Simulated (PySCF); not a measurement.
Gas-phase reaction: 2 SnHCl3 ⇌ SnCl3 + SnH2 + 3 Cl

Method: PySCF energies plus ideal-gas RRHO corrections (1 bar). † marks an energy on the PBE0/def2-TZVP geometry and frequencies; other levels use their own. CCSD(T) freezes the core. Open shells (unrestricted): SnCl3 (multiplicity 2), Cl (multiplicity 2); the rest are closed-shell singlets. Spin-orbit splitting is ignored; it lowers the true energy and changes the entropy of Cl. Sn: scalar-relativistic def2 core potential, no spin-orbit coupling. SnHCl3, SnCl3, SnH2: computed as isolated molecules; such fragments, hydroxides, amides, oligomers or adducts are transient or little studied in the gas. CCSD(T) isn't extrapolated to the basis-set limit.

```csv
level,"ΔH°(298 K), kJ"
BLYP/def2-TZVP†,(withheld)
CCSD(T)/def2-SVP†,(withheld)
HF/def2-TZVP†,768
M06-2X/def2-TZVP†,1040
PBE/def2-TZVP†,1002
PBE0/def2-TZVP,(withheld)
ωB97X-V/def2-TZVP†,1038
```

Question: Complete the blanks.

Answer: 
- BLYP/def2-TZVP†, ΔH°(298 K), kJ: 907
- CCSD(T)/def2-SVP†, ΔH°(298 K), kJ: 927
- PBE0/def2-TZVP, ΔH°(298 K), kJ: 1008
